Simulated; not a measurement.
Input and output of a relaxation of cell and atoms for RuSi (P2_13, 8 atoms in the cell).

Level of theory: PBE (plane waves, PAW).

```
RuSi
1.0
    4.59613     0.00000     0.00000
    0.00000     4.59613     0.00000
    0.00000     0.00000     4.59613
Si Ru
4 4
Direct
  0.16200   0.33800   0.66200
  0.66200   0.16200   0.33800
  0.83800   0.83800   0.83800
  0.33800   0.66200   0.16200
  0.87200   0.62800   0.37200
  0.37200   0.87200   0.62800
  0.12800   0.12800   0.12800
  0.62800   0.37200   0.87200
```

Reference input (self-consistent single point, DFT, PBE, plane waves, default PAW files): basis.ecutwfc = 30.9 Ry; kpoints.mp_grid.grid = 7 7 7; hamiltonian.xc = pbe; hamiltonian.pseudopotentials = {kind: paw} (the program's default PAW files); scf.occupations.method = fermi_dirac; scf.occupations.width = 0.0037 Ry. This run's input differs from it in these lines:

```diff
@@ -24,2 +24,4 @@
   occupations: { method: fermi_dirac, width: 0.0037 Ry }
+relax:
+  cell: {}
 output:
```

The program printed (abridged):

```
   [... SCF lines of the steps left out ...]
relax step   1: F+E_penalty+E_count = -26062.33708178 eV  Δ(F+E_penalty+E_count) = +0.000e0 eV  max|allowed force component| = 4.673e-1 eV/Å  Δτ_max = 0.0000 Å  P = +27.181 GPa  Ω = 97.091 Å³  (6 SCF iters, dr2 threshold 1.00e-7 eV, accepted)
relax step   2: F+E_penalty+E_count = -26063.04742018 eV  Δ(F+E_penalty+E_count) = -7.103e-1 eV  max|allowed force component| = 7.403e-2 eV/Å  Δτ_max = 0.0111 Å  P = -1.493 GPa  Ω = 107.334 Å³  energy of the carried Pulay correction = -4.349e-3 eV  [...]
   [... lines left out ...]
relax step   5: F+E_penalty+E_count = -26063.05890847 eV  Δ(F+E_penalty+E_count) = -1.208e-3 eV  max|allowed force component| = 3.322e-3 eV/Å  Δτ_max = 0.0042 Å  P = +0.007 GPa  Ω = 106.209 Å³  energy of the carried Pulay correction = -3.893e-3 eV  [...]
relax step   6: F+E_penalty+E_count = -26063.06275961 eV  Δ(F+E_penalty+E_count) = -3.851e-3 eV  max|allowed force component| = 3.365e-3 eV/Å  Δτ_max = 0.0000 Å  P = +0.020 GPa  Ω = 106.209 Å³  stress off target by 2.00e-2 GPa  SCF on the basis [...]
basis re-selected at this cell: Δ(F+E_penalty+E_count) = -3.851e-3 eV, ΔP = +0.013 GPa vs the last step
the relaxation is at rest under the 12 symmetry operations that the run kept from its start: a minimum is not shown …
Free energy (F): -26063.062760 eV
Internal energy: -26063.052480 eV  (E = F + TS)
E sigma→0 (E₀):  -26063.057620 eV
Entropy (-TS):   -0.010280 eV (-1.285 meV/atom)
Fermi energy:    17.846491 eV
--- Forces (eV/Å), atoms counted from 1 ---
  atom   1  Si     0.00336522    -0.00336522     0.00336522
   [... lines left out ...]
  cell:  # Å, volume = 106.2092 Å³
   [... lines left out ...]
    - { symbol: Ru, position: [0.8707850368090672, 0.6292149631909335, 0.3707850368090668] }
    - { symbol: Ru, position: [0.3707850368090668, 0.8707850368090672, 0.6292149631909335] }
    - { symbol: Ru, position: [0.1292149631909333, 0.1292149631909333, 0.1292149631909333] }
    - { symbol: Ru, position: [0.6292149631909335, 0.3707850368090668, 0.8707850368090672] }
```

The run converged.  The full log also holds: “iter 4 did not close the SCF: its close was put off for the readings that it lacked (scf_convergence_deferred on its scf_iter line)”. The full log also holds: “iter 5 did not close the SCF: its close was put off for the readings that it lacked (scf_convergence_deferred on its scf_iter line)”.

Summary of the result:
```
Property                                                                                                            Result
-----------------------------------------------  -------------------------------------------------------------------------
Free energy E − TS (on the zero of these files)                                                             -26063.0628 eV
Gap on the k-point mesh                                                                                            0.27 eV
Pressure                                                                                                          0.02 GPa
Largest force (vector length)                                                                                   0.006 eV/Å
Final cell                                       a = 4.736 Å, b = 4.736 Å, c = 4.736 Å, α = 90.00°, β = 90.00°, γ = 90.00°
Final volume per atom                                                                                             13.28 Å³
Relaxation steps                                                                                                         6
```

The starting cell has typed, rounded lattice constants, without a prior relaxation at this level. Its lattice was rescaled by a random factor within 2.5 % of one. Spin polarisation is off. The relaxation keeps the symmetry of its start, so its end need not be a minimum. The program's pressure includes its estimate of the finite-basis (Pulay) stress.

Cost on one core of a shared machine: roughly 60 s.

Keys are those of the program.
